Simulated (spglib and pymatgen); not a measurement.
## Sc$_{5}$Ga$_{3}$: one structure

This cell was written in a non-standard basis with a shifted origin.

```cif
data_Ga6Sc10
_chemical_formula_sum 'Ga6 Sc10'
_space_group_name_H-M_alt 'P 1'
_space_group_IT_number 1
_cell_length_a 5.94787
_cell_length_b 15.22587
_cell_length_c 10.04294
_cell_angle_alpha 29.107
_cell_angle_beta 126.316
_cell_angle_gamma 112.994
loop_
_space_group_symop_operation_xyz
  'x, y, z'
loop_
_atom_site_label
_atom_site_type_symbol
_atom_site_fract_x
_atom_site_fract_y
_atom_site_fract_z
_atom_site_occupancy
Ga1 Ga 0.67914 0.38007 0.32049 1
Ga2 Ga 0.17914 0.58605 0.11451 1
Ga3 Ga 0.78213 0.38007 0.92348 1
Ga4 Ga 0.28213 0.98306 0.32049 1
Ga5 Ga 0.57615 0.98306 0.11451 1
Ga6 Ga 0.07615 0.58605 0.51152 1
Sc1 Sc 0.76247 0.31640 0.71750 1
Sc2 Sc 0.42386 0.73834 0.20694 1
Sc3 Sc 0.59581 0.64973 0.71750 1
Sc4 Sc 0.43442 0.22778 0.22806 1
Sc5 Sc 0.92386 0.98306 0.96222 1
Sc6 Sc 0.93442 0.98306 0.47278 1
Sc7 Sc 0.09581 0.64973 0.71750 1
Sc8 Sc 0.26247 0.31640 0.71750 1
Sc9 Sc 0.17914 0.22778 0.47278 1
Sc10 Sc 0.67914 0.73834 0.96222 1
```

Q: Reduce this cell to its standard setting and name the space group.

A: Hexagonal, point group 6/mmm, Pearson symbol hP16; the primitive cell holds 16 atoms. Sites, in one of the equivalent choices of origin:

Space group P6₃/mcm (No. 193); a = 8.092 Å, b = 8.092 Å, c = 5.948 Å, α = 90.00°, β = 90.00°, γ = 120.00°

| atom | site | symmetry | x | y | z |
|---|---|---|---|---|---|
| Sc | 4d | 3.2 | 0.3333 | 0.6667 | 0.0000 |
| Sc | 6g | m2m | 0.2447 | 0.2447 | 0.7500 |
| Ga | 6g | m2m | 0.3970 | 0.3970 | 0.2500 |

Coordinates from mp-17332 of the Materials Project (computed, not measured). Worked out with spglib and pymatgen to 0.01 Å.
